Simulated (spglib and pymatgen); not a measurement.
**PrAsPd in P6₃/mmc**

Space group P6₃/mmc (No. 194); a = b = 4.3760 Å, c = 7.9143 Å, α = β = 90.00°, γ = 120.00°

```csv
atom,site,symmetry,x,y,z
Pr,2a,-3m.,0.0000,0.0000,0.0000
As,2d,-6m2,0.6667,0.3333,0.2500
Pd,2c,-6m2,0.3333,0.6667,0.2500
```

**Question.** What layers does a cut along (101) meet, and what is the surface unit cell?

**Answer.** Surface mesh 4.376 Å × 9.044 Å, angle 104.0°, area 38.40 Å². The stacking repeats (up to a lateral shift) every 3.418 Å. Layers (atoms within 0.1 Å grouped), per mesh:

```json
[
 {"layer": "1", "height (Å)": "0.00", "atoms": "As", "gap to next (Å)": "0.28"},
 {"layer": "2", "height (Å)": "0.28", "atoms": "Pr", "gap to next (Å)": "0.28"},
 {"layer": "3", "height (Å)": "0.57", "atoms": "As", "gap to next (Å)": "1.14"},
 {"layer": "4", "height (Å)": "1.71", "atoms": "Pd", "gap to next (Å)": "0.28"},
 {"layer": "5", "height (Å)": "1.99", "atoms": "Pr", "gap to next (Å)": "0.28"},
 {"layer": "6", "height (Å)": "2.28", "atoms": "Pd", "gap to next (Å)": "1.14"}
]
```

Structure: Materials Project mp-1207199, relaxed with DFT. Worked out with spglib and pymatgen to 0.01 Å.
